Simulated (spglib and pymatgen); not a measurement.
## Zn2Te3O8: one structure

Zn2Te3O8: monoclinic, a = 12.6351 Å, b = 5.1918 Å, c = 11.7974 Å, α = 90.00°, β = 99.59°, γ = 90.00°.

Problem. Compute d for (2 1 -1) and (103) and their interplanar angle.

Solution. d(2 1 -1) = 3.903 Å, d(103) = 3.539 Å, angle between normals 92.8°; both lie in the zone [3 -7 -1].

Problem. Compute d for (1 -1 3) and (031) and their interplanar angle.

Solution. d(1 -1 3) = 2.924 Å, d(031) = 1.712 Å, angle between normals 116.1°; both lie in the zone [-10 -1 3].

Problem. Compute d for (0 -1 3) and (3 -1 -1) and their interplanar angle.

Solution. d(0 -1 3) = 3.107 Å, d(3 -1 -1) = 3.235 Å, angle between normals 75.3°; both lie in the zone [493].

The structure is the DFT-relaxed one (GGA, GGA+U or r2SCAN) of Materials Project entry mp-3502. By spglib and pymatgen, symprec 0.01 Å.
